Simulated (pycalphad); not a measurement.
Source of the numbers: pycalphad with the COST 507 light-alloy database (1999); pressure 1 atm. The data set is of 1999 and partly superseded. Amounts are mole fractions of atoms.

### Question
Give the equilibrium state of Sn-77.92Zn (wt.%) at 325 K.

### Answer
```
T = 325.00 K, P = 101325 Pa, N = 1 mol of atoms
G = -13980 J/mol, H = 694 J/mol, S = 45.15 J/(mol K)  (SER reference)
chemical potentials (J/mol): Sn -16670, Zn -13560
phase             fraction      x(Sn)      x(Zn)
HCP_ZN              0.8647   6.46e-06     1.0000
BCT_A5              0.1353     0.9981     0.0019
```

### Question
Give the equilibrium state of Sn-77.92Zn (wt.%) at 525 K.

### Answer
HCP_ZN, fraction 0.823, with 99.83 Zn wt.%; LIQUID, fraction 0.177, with 14.8 Zn wt.%.

HCP_ZN is hcp (Zn); BCT_A5 is bct (Sn).
